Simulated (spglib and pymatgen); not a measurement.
**NdAlSi in I4₁md**

Space group I4₁md (No. 109); a = 4.2306 Å, b = 4.2306 Å, c = 14.5464 Å, α = 90.00°, β = 90.00°, γ = 90.00°

```csv
atom,site,symmetry,x,y,z
Nd,4a,2mm.,0.0000,0.0000,0.1244
Al,4a,2mm.,0.0000,0.0000,0.7083
Si,4a,2mm.,0.0000,0.0000,0.5423
```

Problem. Generate every atomic position in the conventional cell.

Solution. 12 atoms, in fractional coordinates:

```csv
atom,x,y,z
Nd,0.0000,0.0000,0.1244
Nd,0.0000,0.5000,0.3744
Nd,0.5000,0.0000,0.8744
Nd,0.5000,0.5000,0.6244
Al,0.0000,0.0000,0.7083
Al,0.0000,0.5000,0.9583
Al,0.5000,0.0000,0.4583
Al,0.5000,0.5000,0.2083
Si,0.0000,0.0000,0.5423
Si,0.0000,0.5000,0.7923
Si,0.5000,0.0000,0.2923
Si,0.5000,0.5000,0.0423
```

The structure is the DFT-relaxed one (GGA, GGA+U or r2SCAN) of Materials Project entry mp-1220161. (spglib and pymatgen; tolerance 0.01 Å.)
